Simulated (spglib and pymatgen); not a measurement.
Space group P-62m (No. 189); a = b = 7.6329 Å, c = 4.0996 Å, α = β = 90.00°, γ = 120.00°

```tsv
atom	site	symmetry	x	y	z
Nd	3f	m2m	0.0000	0.5846	0.0000
Mg	3g	m2m	0.7621	0.7621	0.5000
Pd	2d	-6..	0.3333	0.6667	0.5000
Pd	1a	-62m	0.0000	0.0000	0.0000
```

Question: List all atoms of the conventional cell.

Answer: 9 atoms, in fractional coordinates:

| atom | x | y | z |
|---|---|---|---|
| Nd | 0.0000 | 0.5846 | 0.0000 |
| Nd | 0.4154 | 0.4154 | 0.0000 |
| Nd | 0.5846 | 0.0000 | 0.0000 |
| Mg | 0.0000 | 0.2379 | 0.5000 |
| Mg | 0.2379 | 0.0000 | 0.5000 |
| Mg | 0.7621 | 0.7621 | 0.5000 |
| Pd | 0.3333 | 0.6667 | 0.5000 |
| Pd | 0.6667 | 0.3333 | 0.5000 |
| Pd | 0.0000 | 0.0000 | 0.0000 |

The structure is the DFT-relaxed one (GGA, GGA+U or r2SCAN) of Materials Project entry mp-1205891. By spglib and pymatgen, symprec 0.01 Å.
